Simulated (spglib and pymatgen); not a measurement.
An unreduced description of a crystal follows.

```
HoZnSn2
1.0
    0.00000     4.36191     0.00000
   -4.36191    -4.36191    -9.84242
   -4.36191     0.00000     0.00000
Ho Sn Zn
2 4 2
Direct
  0.37083   0.17965   0.85162
  0.37063   0.67945   0.85182
  0.80938   0.61820   0.41307
  0.93208   0.24090   0.29037
  0.12073   0.92955   0.60172
  0.62073   0.92955   0.10172
  0.62073   0.42955   0.10172
  0.12073   0.42955   0.60172
```

Question: Reduce this cell to its standard setting and name the space group.

Answer: Tetragonal, point group 4/mmm, Pearson symbol tP8; the primitive cell holds 8 atoms. Sites, in one of the equivalent choices of origin:

Space group P4/nmm, origin choice 1 (No. 129); a = 4.3619 Å, b = 4.3619 Å, c = 9.8424 Å, α = 90.00°, β = 90.00°, γ = 90.00°

```csv
atom,site,symmetry,x,y,z
Ho,2c,4mm,0.5000,0.0000,0.2501
Zn,2b,-4m2,0.5000,0.5000,0.5000
Sn,2a,-4m2,0.0000,0.0000,0.0000
Sn,2c,4mm,0.0000,0.5000,0.3113
```

Structure: Materials Project mp-1079397, relaxed with DFT. Worked out with spglib and pymatgen to 0.01 Å.
